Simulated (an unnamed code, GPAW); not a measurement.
# Accuracy in the optics of CdCl2 (model structure)

How far do the settings move the optical read-outs of CdCl2 (model structure)? The cell was made here by substitution or stacking, whether or not such a phase is known. The cell is first relaxed with the unnamed code.

Program: GPAW 26.7.0. Level of theory: DFT, PBE, plane-wave PAW (GPAW data sets), scalar-relativistic, RPA, optical limit. Results are calculated unless marked as measured.

### 1. The structure

The cell holds 3 atoms: 1 Cd and 2 Cl. Its edges and angles: a = 3.925 Å, b = 3.925 Å, c = 29.459 Å, α = 90.0°, β = 90.0°, γ = 90.0°. All Zn replaced by Cd in a single layer of ZnCl2. Vacuum lies along c. The height across the vacuum is the one that the program set for its solve, not the one typed.

### 2. Relaxation

The structure was built or cut out here, so it is relaxed before any spectrum is computed.

This step: DFT, PBE, plane-wave PAW, default files, scalar-relativistic, relaxation (unnamed code).

input.yaml reads:

```yaml
crystal:
  lattice:
    - [3.92472393, 0.0, 0.0]
    - [0.0, 3.92472393, 0.0]
    - [0.0, 0.0, 18.6675]
  atoms:
    - { symbol: Cd, position: [0.0, 0.0, 0.5] }
    - { symbol: Cl, position: [0.5, 0.0, 0.57578716] }
    - { symbol: Cl, position: [0.0, 0.5, 0.42421284] }
  periodic: [true, true, false]
kpoints:
  mp_grid: { grid: [6, 6, 1] }
scf:
  occupations: { method: fermi_dirac, width: 0.05 }
hamiltonian:
  xc: pbe
output:
  forces: true
  stress: true
  write_density: true
  write_potential: true
  elf: true
  volumetric_format: npy
relax:
  f_tol: 0.02
  max_steps: 50
  cell: {}
```

The run is started by

```
> dft run input.yaml --threads 1 --pin off --max-ram 4096MiB --backend cpu --events-out ev --progress --plain --runs-dir out
```

Numbers of over 12 decimals in the logs are rounded to 6 here.

What it wrote:

```text
[...]
--- Relaxed structure (6 steps of the walk, 6 accepted, 1 SCFs on fresh bases) ---
  F+E_penalty+E_count = -10416.62395106 eV   max|allowed force component| = 8.629e-4 eV/Å   (the final SCF, on the basis selected at the relaxed cell)
  cell:  # Å, volume = 489.1406 Å³
    - [4.074813, 0, 0]
    - [0, 4.074813, 0.0]
    - [0, 0.0, 29.4590272372]
  atoms:
    - { symbol: Cd, position: [0, 0, 0.316838] }
    - { symbol: Cl, position: [0.5, 0, 0.366519] }
    - { symbol: Cl, position: [0, 0.5, 0.267157] }
[key lines of the parts left out:]
SCF converged after 6 iterations
Free energy (F): -10416.623951 eV
Fermi energy:    -6.083453 eV
P = ½ c Tr σ = 0.0045 N/m
```

Elapsed: 45 s, on 1 thread of Arm Neoverse V2, shared host; peak memory 0.54 GiB.

With the open boundary the program solves in a cell lengthened to 29.5 Å along the normal; volumes below are of that cell.

The steps of the relaxation:

```csv
step,energy less that of the first step (eV),largest force component (eV/Å),volume (Å³)
1,0.0000,0.8315,453.77
2,-0.1132,0.0461,462.77
3,-0.1183,0.0110,468.81
4,-0.1241,0.0499,483.61
5,-0.1249,0.0261,488.45
6,-0.1250,0.0009,489.14
7*,-0.1258,0.0009,489.14
```

Relaxation steps marked * repeat the geometry before them on a plane-wave basis chosen anew for their cell, so energy and pressure can jump there.

Forces are held to the 8 operations that the run works with; a distortion that breaks them can't arise in this run.

```csv
cell as run,before,after,change
a (Å),3.925,4.075,+3.8 %
b (Å),3.925,4.075,+3.8 %
```

The atoms that moved most (Å, along periodic axes as changes of fractional coordinates times the final cell, across vacuum about the mean position):

```csv
atom,dx,dy,dz,length
Cl3,0.000,0.000,-0.049,0.049
Cl2,0.000,0.000,0.049,0.049
```

Final coordinates:

```
Cd Cl
1.0
     4.07481    0.00000    0.00000
     0.00000    4.07481    0.00000
     0.00000    0.00000   29.45903
Cd Cl
1 2
Direct
  0.00000 0.00000 0.31684
  0.50000 0.00000 0.36652
  0.00000 0.50000 0.26716
```

The relaxation ends with a largest force component of 8.6e-4 eV/Å.

### 3. Ground state

First the ground state: is it a metal or has it a gap?

This step: DFT, PBE, plane-wave PAW (GPAW data sets), scalar-relativistic, ground state (GPAW 26.7.0).

The cell differs from the one that the last finished run ended in (c 29.459 → 18.668 Å).

gs.py reads:

```python
from ase import Atoms
from ase.dft.bandgap import bandgap
from gpaw import GPAW, PW, FermiDirac

atoms = Atoms(['Cd', 'Cl', 'Cl'],
              cell=[[4.074812742000, 0.000000000000, 0.000000000000],
                    [0.000000000000, 4.074812742000, 0.000000000000],
                    [0.000000000000, 0.000000000000, 18.667500000000]],
              scaled_positions=[[0.000000000000, 0.000000000000, 0.500000000000],
                                [0.500000000000, 0.000000000000, 0.578401323300],
                                [1.000000000000, 0.500000000000, 0.421598676700]],
              pbc=[True, True, False])
atoms.calc = GPAW(mode=PW(500), xc='PBE', kpts={'size': (6, 6, 1), 'gamma': True},
                  occupations=FermiDirac(0.05), maxiter=150, txt='gs.txt')
print('energy (eV)', atoms.get_potential_energy())
print('Fermi level (eV)', atoms.calc.get_fermi_level())
print('valence electrons', atoms.calc.get_number_of_electrons())
print('gap (eV)', bandgap(atoms.calc, output=None)[0])
print('direct gap (eV)', bandgap(atoms.calc, direct=True, output=None)[0])
atoms.calc.write('gs.gpw')
```

The run is started by

```
> OMP_NUM_THREADS=1 python gs.py
```

What it wrote:

```text
__  _  _
 | _ |_)|_||  |
 |__||  | ||/\| - 26.7.0

Versions:
  Python: 3.12.14
  ASE:    3.29.0
  Numpy:  2.5.5
  Scipy:  1.18.1
  Libxc:  7.0.0

Input parameters:
  mode=PW(ecut=500.0),
  kpts=MonkhorstPack(size=(6, 6, 1), gamma=True),
  maxiter=150,
  occupations=Occupations(name='fermi-dirac', width=0.05, fixmagmom=False),
  xc=XC(name='PBE')

Diagonalizing LCAO Hamiltonian
Converting LCAO to pw mode
    .---------.
[...]
|          6 |       -11.653 |     2.000 |
[...]
|         15 |         1.869 |     0.000 |
|         16 |         2.058 |     0.000 |

Gap: 3.638 eV
Transition (v -> c):
  (s=0, k=0, n=12, [0.00, 0.00, 0.00]) -> (s=0, k=0, n=13, [0.00, 0.00, 0.00])
No difference between direct/indirect transitions
vacuum-level: 2.241  # V

--- standard output ---
energy (eV) -7.693837
Fermi level (eV) -3.690209
valence electrons 26.0
gap (eV) 3.638121
direct gap (eV) 3.638121
[key lines of the parts left out:]
Converged in 9 steps
Free energy:      -7.693837
dipole moment: (-28.556630, -28.556630, -0.000022)  # |e|*Ang
```

This step gave:

```
energy                 : -7.694 eV
Fermi energy           : -3.690 eV
gap on the k-mesh      : 3.638 eV
direct gap on the mesh : 3.638 eV
electrons              : 26
```

There is a gap, 3.64 eV on this mesh (points off the mesh can give less), so no carriers' term is needed.

### 4. Bands for the response

At the fixed density, many empty bands are solved on the mesh of the response, since the spectrum sums over them.

This step: DFT, PBE, plane-wave PAW (GPAW data sets), scalar-relativistic, bands at fixed density (GPAW 26.7.0).

nscf.py reads:

```python
from ase.dft.bandgap import bandgap
from gpaw import GPAW, FermiDirac

calc = GPAW('gs.gpw').fixed_density(kpts={'size': (16, 16, 1), 'gamma': True}, nbands=65, convergence={'bands': 59},
                                    occupations=FermiDirac(0.001), txt='nscf.txt')
print('gap (eV)', bandgap(calc, output=None)[0])
print('direct gap (eV)', bandgap(calc, direct=True, output=None)[0])
print('top band over the Fermi level (eV)', min(calc.get_eigenvalues(kpt=k)[58] for k in range(len(calc.get_ibz_k_points()))) - calc.get_fermi_level())
calc.write('full.gpw', mode='all')
```

The run is started by

```
> OMP_NUM_THREADS=1 python nscf.py
```

What it wrote:

```text
Diagonalizing LCAO Hamiltonian
Converting LCAO to pw mode
convergence criteria:
- Maximum integral of absolute [eigenst]ate change: 4e-08 eV^2 / valence electron
maximum number of iterations: 150

SCF iterations
|iter     |      energy | eigst |  dens |
|iter:   1||             | +3.67 |       |
|iter:   2||             | +2.25 |       |
|iter:   3||             | +1.27 |       |
[...]
|iter:  14||             | -6.61 |       |
|iter:  15||             | -7.05 |       |
|iter:  16||             | -7.48c|       |
SCF steps: 16
  __  _  _
 | _ |_)|_||  |
 |__||  | ||/\| - 26.7.0

Versions:
  Python: 3.12.14
  ASE:    3.29.0
  Numpy:  2.5.5
  Scipy:  1.18.1
  Libxc:  7.0.0

Input parameters:
  mode=PW(ecut=500.0),
  convergence={'bands': 59},
  gpts=array([24, 24, 98]),
  kpts=MonkhorstPack(size=(16, 16, 1), gamma=True),
  maxiter=150,
  nbands=65,
  occupations=Occupations(name='fermi-dirac', width=0.001, fixmagmom=False),
  parallel={},
  xc=XC(name='PBE')

--- standard output ---
gap (eV) 3.638121
direct gap (eV) 3.638121
top band over the Fermi level (eV) 18.200076
```

### 5. Dielectric function, RPA

Local fields let the induced charge screen the field inside the cell, which as a rule lowers ε, most along directions where the density is uneven.

This step: DFT, PBE, plane-wave PAW (GPAW data sets), scalar-relativistic, RPA, optical limit (GPAW 26.7.0).

df.py reads:

```python
from gpaw.response.df import DielectricFunction

df = DielectricFunction('full.gpw', frequencies={'type': 'nonlinear', 'domega0': 0.03, 'omega2': 8},
                        ecut=30,
                        eta=0.1,
                        nbands=59,
                        truncation='2D',
                        txt='df.txt')
for direction in ['x', 'z']:
    df.get_polarizability(xc='RPA', direction=direction, filename=f'df_{direction}.csv')
```

The run is started by

```
> OMP_NUM_THREADS=1 python df.py
```

What it wrote:

```text
Using integrator: PointIntegrator
NonLinearFrequencyDescriptor(from 0.000 to 35.033 eV, 416 points)
Nonperiodic BCs:  [False False  True]
Using integrator: PointIntegrator
NonLinearFrequencyDescriptor(from 0.000 to 35.033 eV, 416 points)
Nonperiodic BCs:  [False False  True]

Calculating chi0 body with:
    Ground state adapter containing:
    Number of spins: 1
    Number of kpoints: 256
    Number of irreducible kpoints: 45
    Number of completely occupied states: 13
    Number of partially occupied states: 13

    Linear response parametrization:
    q_c: [0.0, 0.0, 0.0]
[...]
Calculating chi0 optical extensions with:
    Ground state adapter containing:
    Number of spins: 1
    Number of kpoints: 256
    Number of irreducible kpoints: 45
    Number of completely occupied states: 13
    Number of partially occupied states: 13

    Linear response parametrization:
    Number of frequency points: 416
    Planewave cutoff: 30.0
    Number of bands: 59
    Number of planewaves: 113
    Broadening (eta): 0.1
Integrating chi0 head and wings.

Symmetries of q_c:
    Direct symmetries (Uq -> q): 8
    Indirect symmetries (TUq -> q): 8
In total 16 allowed symmetries.

45 groups of equivalent kpoints. 82.421875% reduction.

Integral kind: spectral function wings
```

Numbers from this step:

| Property | Result |
| --- | --- |
| static polarisability along x | 0.8035 Å |
| strongest absorbance peak | 8.185 eV |
| peak absorbance | 6.566 % |

The absorbance of the free sheet, E ∥ x has structure finer than the step of the table below, so its rows give means over 0.5 eV, whole bins alone (the curve runs from 0 to 18.2 eV). Peaks (eV: height): 5.42: 4.60, 6.99: 3.56, 8.21: 6.54, 10.95: 6.49, 12.83: 5.15, 15.63: 4.08.

Values under the direct gap are tails of Lorentzian lines. Table of absorbance of the free sheet, E ∥ x by photon energy; means over each step:

```csv
photon energy (eV),"absorbance of the free sheet, E ∥ x (%)"
0.5,6.1e-4
1.0,0.00244
1.5,0.00604
2.0,0.0127
2.5,0.0261
3.0,0.0626
3.5,0.436
4.0,1.36
4.5,1.73
5.0,2.60
5.5,3.92
6.0,2.58
6.5,2.42
7.0,3.05
7.5,3.17
8.0,5.52
8.5,5.02
9.0,4.83
9.5,4.32
10.0,5.21
10.5,5.63
11.0,6.29
11.5,5.25
12.0,4.14
12.5,4.61
13.0,4.95
13.5,4.34
14.0,3.93
14.5,3.10
15.0,3.37
15.5,3.86
16.0,3.50
16.5,3.22
17.0,3.15
17.5,3.11
```

### 6. Scissors of 1 eV

The gap is opened by hand; the transitions move up and the static response falls.

Changes to df.py since step 5:

```diff
@@ -7,4 +7,5 @@
                         truncation='2D',
+                        eshift=1,
                         txt='df.txt')
-for direction in ['x', 'z']:
+for direction in ['x']:
     df.get_polarizability(xc='RPA', direction=direction, filename=f'df_{direction}.csv')
```

The run is started by

```
> OMP_NUM_THREADS=1 python df.py
```

What it wrote:

```text
Using integrator: PointIntegrator
NonLinearFrequencyDescriptor(from 0.000 to 35.033 eV, 416 points)
Nonperiodic BCs:  [False False  True]
Using integrator: PointIntegrator
NonLinearFrequencyDescriptor(from 0.000 to 35.033 eV, 416 points)
Nonperiodic BCs:  [False False  True]

Calculating chi0 body with:
    Ground state adapter containing:
    Number of spins: 1
    Number of kpoints: 256
    Number of irreducible kpoints: 45
    Number of completely occupied states: 13
    Number of partially occupied states: 13

    Linear response parametrization:
    q_c: [0.0, 0.0, 0.0]
[...]
Calculating chi0 optical extensions with:
    Ground state adapter containing:
    Number of spins: 1
    Number of kpoints: 256
    Number of irreducible kpoints: 45
    Number of completely occupied states: 13
    Number of partially occupied states: 13

    Linear response parametrization:
    Number of frequency points: 416
    Planewave cutoff: 30.0
    Number of bands: 59
    Number of planewaves: 113
    Broadening (eta): 0.1
Integrating chi0 head and wings.

Symmetries of q_c:
    Direct symmetries (Uq -> q): 8
    Indirect symmetries (TUq -> q): 8
In total 16 allowed symmetries.

45 groups of equivalent kpoints. 82.421875% reduction.

Integral kind: spectral function wings
```

This step gave:

```
static polarisability along x : 0.7152 Å
strongest absorbance peak     : 9.187 eV
peak absorbance               : 7.340 %
```

The absorbance of the free sheet has structure finer than the step of the table below, so its rows give means over 0.5 eV, whole bins alone (the curve runs from 0 to 18.2 eV). Peaks (eV: height): base run 5.42: 4.60, 6.99: 3.56, 8.21: 6.54, 10.95: 6.49, 12.83: 5.15, 15.63: 4.08; scissors of 1 eV 6.44: 5.42, 7.97: 4.08, 9.22: 7.28, 11.94: 7.08, 13.86: 5.56, 16.64: 4.35.

The runs together. The absorbance of the free sheet by photon energy; means over each step:

```csv
photon energy (eV),base run (%),scissors of 1 eV (%)
0.5,6.1e-4,3.7e-4
1.0,0.00244,0.00145
1.5,0.00604,0.00343
2.0,0.0127,0.00668
2.5,0.0261,0.0120
3.0,0.0626,0.0210
3.5,0.436,0.0384
4.0,1.36,0.0851
4.5,1.73,0.558
5.0,2.60,1.70
5.5,3.92,2.10
6.0,2.58,3.11
6.5,2.42,4.61
7.0,3.05,3.00
7.5,3.17,2.79
8.0,5.52,3.48
8.5,5.02,3.58
9.0,4.83,6.18
9.5,4.32,5.60
10.0,5.21,5.36
10.5,5.63,4.78
11.0,6.29,5.73
11.5,5.25,6.16
12.0,4.14,6.86
12.5,4.61,5.73
13.0,4.95,4.50
13.5,4.34,5.00
14.0,3.93,5.35
14.5,3.10,4.69
15.0,3.37,4.23
15.5,3.86,3.34
16.0,3.50,3.61
16.5,3.22,4.14
17.0,3.15,3.74
17.5,3.11,3.44
```

The static polarisability goes from 0.803 to 0.715 Å and the strongest peak goes from 8.18 to 9.19 eV.

### 7. A changed input

In this try the input is made faulty on purpose, to show what that does.

Changes to df.py since step 6:

```diff
@@ -4,6 +4,5 @@
                         ecut=30,
-                        eta=0.1,
+                        eta=2.0,
                         nbands=59,
                         truncation='2D',
-                        eshift=1,
                         txt='df.txt')
```

The run is started by

```
> OMP_NUM_THREADS=1 python df.py
```

What it wrote:

```text
Using integrator: PointIntegrator
NonLinearFrequencyDescriptor(from 0.000 to 35.033 eV, 416 points)
Nonperiodic BCs:  [False False  True]
Using integrator: PointIntegrator
NonLinearFrequencyDescriptor(from 0.000 to 35.033 eV, 416 points)
Nonperiodic BCs:  [False False  True]

Calculating chi0 body with:
    Ground state adapter containing:
    Number of spins: 1
    Number of kpoints: 256
    Number of irreducible kpoints: 45
    Number of completely occupied states: 13
    Number of partially occupied states: 13

    Linear response parametrization:
    q_c: [0.0, 0.0, 0.0]
    Number of frequency points: 416
    Planewave cutoff: 30.0
    Number of bands: 59
    Number of planewaves: 113
    Broadening (eta): 2.0

Integrating chi0 body.

Symmetries of q_c:
    Direct symmetries (Uq -> q): 8
    Indirect symmetries (TUq -> q): 8
In total 16 allowed symmetries.

45 groups of equivalent kpoints. 82.421875% reduction.

Integral kind: spectral function

Calculating chi0 optical extensions with:
    Ground state adapter containing:
    Number of spins: 1
    Number of kpoints: 256
    Number of irreducible kpoints: 45
    Number of completely occupied states: 13
    Number of partially occupied states: 13

    Linear response parametrization:
    Number of frequency points: 416
    Planewave cutoff: 30.0
    Number of bands: 59
    Number of planewaves: 113
    Broadening (eta): 2.0
Integrating chi0 head and wings.

Symmetries of q_c:
    Direct symmetries (Uq -> q): 8
    Indirect symmetries (TUq -> q): 8
In total 16 allowed symmetries.

45 groups of equivalent kpoints. 82.421875% reduction.

Integral kind: spectral function wings
```

The run finished. A setting was moved off its sound value on purpose, so it serves as a test and not as the result.

The fault put into the input: a broadening of electronvolts.

The cure is to go back to the base run's input.

The static polarisability goes from 0.803 to 0.743 Å and the strongest peak, at 8.18 eV before, now lies at 11.4 eV. The lines are 2 eV wide here and 0.1 eV there, which moves peaks by itself.

The absorbance of the free sheet has structure finer than the step of the table below, so its rows give means over 0.5 eV, whole bins alone (the curve runs from 0 to 18.2 eV). Peaks (eV: height): sound run 5.42: 4.60, 6.99: 3.56, 8.21: 6.54, 10.95: 6.49, 12.83: 5.15, 15.63: 4.08; this run 11.40: 4.12.

The runs together. Table of absorbance of the free sheet by photon energy; means over each step:

```csv
photon energy (eV),sound run (%),this run (%)
0.5,6.1e-4,0.00928
1.0,0.00244,0.0361
1.5,0.00604,0.0844
2.0,0.0127,0.160
2.5,0.0261,0.272
3.0,0.0626,0.429
3.5,0.436,0.637
4.0,1.36,0.894
4.5,1.73,1.19
5.0,2.60,1.49
5.5,3.92,1.78
6.0,2.58,2.05
6.5,2.42,2.31
7.0,3.05,2.58
7.5,3.17,2.86
8.0,5.52,3.14
8.5,5.02,3.38
9.0,4.83,3.59
9.5,4.32,3.77
10.0,5.21,3.92
10.5,5.63,4.03
11.0,6.29,4.10
11.5,5.25,4.11
12.0,4.14,4.09
12.5,4.61,4.04
13.0,4.95,3.98
13.5,4.34,3.89
14.0,3.93,3.80
14.5,3.10,3.72
15.0,3.37,3.64
15.5,3.86,3.59
16.0,3.50,3.54
16.5,3.22,3.50
17.0,3.15,3.48
17.5,3.11,3.48
```

(Continued in part 2 of 2.)

[Machine, clock and banner lines and Python warnings are left out of the logs.]

[Logs are printed without paths, hosts, clocks, repeated set-up lines and the standing remarks that a program may print on its own settings, such as how far it seeks lower states.]

[Hosts, paths, dates, database ids (printed as entryN), source tags and the programs' standing remarks are cut or masked in the printed files.]
